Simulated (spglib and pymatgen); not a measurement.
Consider the following.

```
AlV6Sb
1.0
    4.85681     0.00000     0.00000
    0.00000     4.85681     0.00000
    0.00000     0.00000     4.85681
Al V Sb
1 6 1
Direct
  0.50000   0.50000   0.50000
  0.00000   0.50000   0.73746
  0.00000   0.50000   0.26254
  0.73746   0.00000   0.50000
  0.26254   0.00000   0.50000
  0.50000   0.73746   0.00000
  0.50000   0.26254   0.00000
  0.00000   0.00000   0.00000
```

### Question
Reduce this cell to its standard setting and name the space group.

### Answer
Cubic, point group m-3, Pearson symbol cP8; the primitive cell holds 8 atoms. Sites, in one of the equivalent choices of origin:

Space group Pm-3 (No. 200); a = b = c = 4.857 Å, α = β = γ = 90.00°

```tsv
atom	site	symmetry	x	y	z
Al	1b	m-3.	0.5000	0.5000	0.5000
V	6f	mm2..	0.0000	0.5000	0.2625
Sb	1a	m-3.	0.0000	0.0000	0.0000
```

The structure is the DFT-relaxed one (GGA, GGA+U or r2SCAN) of Materials Project entry mp-1228831. Worked out with spglib and pymatgen to 0.01 Å.
